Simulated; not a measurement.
Input (PBE-QIDH/def2-TZVPD):

Input for the program:
```yaml
crystal:
  periodic: [false, false, false]
  atoms:
    - {symbol: C, position_ang: [1.93167275, -0.23326604, 0.04954232]}
    - {symbol: C, position_ang: [0.62367020, -0.46997227, -0.30476767]}
    - {symbol: O, position_ang: [0.14385417, -1.35576820, -1.08410681]}
    - {symbol: C, position_ang: [-0.40748218, 0.47185208, 0.33305855]}
    - {symbol: O, position_ang: [-0.16589284, 1.38616152, 1.10608103]}
    - {symbol: C, position_ang: [-1.84424874, 0.18757956, -0.07585183]}
    - {symbol: H, position_ang: [2.72525610, -0.85110809, -0.35437367]}
    - {symbol: H, position_ang: [2.17803857, 0.56792434, 0.73121738]}
    - {symbol: H, position_ang: [-1.93564484, 0.24877393, -1.16158154]}
    - {symbol: H, position_ang: [-2.10172174, -0.84158171, 0.17996399]}
    - {symbol: H, position_ang: [-2.51129087, 0.89568497, 0.41709188]}
basis:
  gaussian:
    orbitals: def2-TZVPD
hamiltonian:
  xc: {name: PBE-QIDH}
total_charge: -1
magnetization: {spin_polarized: false}
correlation: {electrons: outside_noble_gas}
```

Output:

```
Functional definition: PBE-QIDH
integrals: 0.82 GiB planned
1815 factors; integrals over basis functions are off by at most 1.2e-3 eV
mean field: 1.83 GiB planned
mean field evaluation 1: about -8300.4005 eV, gradient 4.5e1 eV
mean field evaluation 2: about -8300.4898 eV, gradient 4.5e1 eV
mean field evaluation 4: about -8304.6229 eV, gradient 6.1e0 eV
mean field evaluation 8: about -8304.7100 eV, gradient 5.8e-1 eV
mean field evaluation 16: about -8304.7110 eV, gradient 1.2e-3 eV
mean field -8304.71100720 eV, -305.1925003792 hartree, gradient 2.4e-6 eV, S^2 0.000000; 0 other end points of the search recorded, 0 dependent functions left out
6 core orbitals not correlated
reference -8304.71102521 eV, -305.1925010413 hartree; 17, 17 occupied and 250, 250 virtual orbitals, 1815 factors
second order -34.61987148 eV of doubles, -0.00000000 eV of singles
Total energy: -8316.25098237 eV, -305.6165866449 hartree
```

It need not be the lowest isomer of its formula. Whether it binds its extra electron was not tested at this geometry.
